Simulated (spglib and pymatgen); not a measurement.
# Eu11(ZnSb2)6: one structure

Space group C2/m (No. 12); a = 31.557 Å, b = 4.797 Å, c = 12.150 Å, α = γ = 90.00°, β = 109.70°

```json
[
 {"atom": "Eu", "site": "4i", "symmetry": "m", "x": "0.0183", "y": "0.0000", "z": "0.6766"},
 {"atom": "Eu", "site": "4i", "symmetry": "m", "x": "0.1145", "y": "0.0000", "z": "0.5104"},
 {"atom": "Eu", "site": "4i", "symmetry": "m", "x": "0.1263", "y": "0.0000", "z": "0.0195"},
 {"atom": "Eu", "site": "4i", "symmetry": "m", "x": "0.2005", "y": "0.0000", "z": "0.3466"},
 {"atom": "Eu", "site": "4i", "symmetry": "m", "x": "0.2810", "y": "0.0000", "z": "0.1393"},
 {"atom": "Eu", "site": "2a", "symmetry": "2/m", "x": "0.0000", "y": "0.0000", "z": "0.0000"},
 {"atom": "Zn", "site": "4i", "symmetry": "m", "x": "0.2175", "y": "0.0000", "z": "0.6719"},
 {"atom": "Zn", "site": "4i", "symmetry": "m", "x": "0.4013", "y": "0.0000", "z": "0.2568"},
 {"atom": "Zn", "site": "4i", "symmetry": "m", "x": "0.0450", "y": "0.5000", "z": "0.2443"},
 {"atom": "Sb", "site": "4i", "symmetry": "m", "x": "0.0871", "y": "0.0000", "z": "0.2349"},
 {"atom": "Sb", "site": "4i", "symmetry": "m", "x": "0.1469", "y": "0.0000", "z": "0.7837"},
 {"atom": "Sb", "site": "4i", "symmetry": "m", "x": "0.3078", "y": "0.0000", "z": "0.4600"},
 {"atom": "Sb", "site": "4i", "symmetry": "m", "x": "0.4533", "y": "0.0000", "z": "0.1168"},
 {"atom": "Sb", "site": "4i", "symmetry": "m", "x": "0.4544", "y": "0.0000", "z": "0.4977"},
 {"atom": "Sb", "site": "4i", "symmetry": "m", "x": "0.2053", "y": "0.5000", "z": "0.1400"}
]
```

Primitive lattice vectors (Å):
```
15.7787  -2.3986   0.0000
15.7787   2.3986   0.0000
-4.0948   0.0000  11.4388
```

Q: Compute the reciprocal basis b1, b2, b3 (a_i·b_j = 2π δ_ij).

A: rows in 1/Å:
```
 0.1991  -1.3098   0.0713
 0.1991   1.3098   0.0713
 0.0000   0.0000   0.5493
```

Zone volume 0.2865 Å⁻³.

Q: How many irreducible k-points remain of a Γ-centred 9×9×4 mesh, with time reversal?

A: 95 of 324.

The structure is the DFT-relaxed one (GGA, GGA+U or r2SCAN) of Materials Project entry mp-1193786. Analysis: spglib and pymatgen, 0.01 Å.
